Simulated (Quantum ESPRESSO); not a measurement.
**Electric field gradients in BaSrI$_{4}$**

```
BaSrI4
1.0
    5.80709     0.00000     0.00000
    0.00000     5.80709     0.00000
    0.00000     0.00000     8.25103
Ba Sr I
1 1 4
Cartesian
  2.90354   2.90354   0.00000
  0.00000   0.00000   4.12552
  0.00000   2.90354   2.12827
  0.00000   2.90354   6.12276
  2.90354   0.00000   2.12827
  2.90354   0.00000   6.12276
```
The cell comes from the Materials Project (a computed structure). It is BaSrI4 in P4/mmm; whether this form has been observed was not checked. Stability against distortions was not tested.

Principal values are ordered |Vxx| ≤ |Vyy| ≤ |Vzz|, η = (Vxx − Vyy)/Vzz, and C_Q = eQVzz/h is given by its size. Cores are frozen. Ba, Sr, I had no test against all-electron runs. Spin–orbit coupling is left out, a limit on Ba, I.

Quadrupole moments taken as inputs (sizes, barn, from the tables of PySCF and pymatgen): ¹³⁷Ba 0.245, ⁸⁷Sr 0.305, ¹²⁷I 0.696.

Q: What do the calculations give at each independent site (field gradients by a PBE PAW density (pw.x of a modified build of Quantum ESPRESSO, JTH datasets) with the all-electron reconstruction of Petrilli and co-workers, 20 Ha, k-mesh 4×4×3 through Γ)?

A: 
| site | site symmetry | Vzz (10²¹ V/m²) | η_Q | ∣C_Q∣ (MHz) |
|---|---|---|---|---|
| Ba (atom 1) | 4/mmm | -0.82 | 0.00 | 4.84 (¹³⁷Ba) |
| Sr (atom 2) | 4/mmm | 0.29 | 0.00 | 2.13 (⁸⁷Sr) |
| I (atoms 3, 4, 5, 6) | 2mm | -3.21 | 0.89 | 54.1 (¹²⁷I) |
